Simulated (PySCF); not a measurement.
The numbers are results of B3LYP-D3(BJ)/def2-TZVP // B3LYP-D3(BJ)/def2-SVP run with PySCF, not measurements. All species are isolated molecules in the gas phase. One relaxed conformer stands for a flexible species; it need not be the lowest. B3LYP has the VWN-RPA correlation part, as in Gaussian. Excitations are Tamm–Dancoff values on a coarser integration grid. The basis has no diffuse functions, so Rydberg states are missing or too high.

Reference species (SMILES): `C=CC(=C)c1cccc([SiH3])c1` (C–C–C–C torsion 171°, C–C–C–C torsion 126°) (neutral, multiplicity 1).

| Item | Result |
|---|---|
| brightest of the four lowest singlets (TDA) | 5.04 eV |
| LUMO | -1.32 eV |

Changed species: `c1cc(/C(=C/[SiH3])C=C)ccc1` (C–C–C–C torsion -167°, C–C–C–C torsion -127°).

**Question.** What does the change do to the brightest of the four lowest singlets (TDA) and LUMO?

**Answer.** the brightest of the four lowest singlets (TDA) decreases by 0.47 eV, to 4.57 eV; the LUMO falls by 0.38 eV, to -1.70 eV.
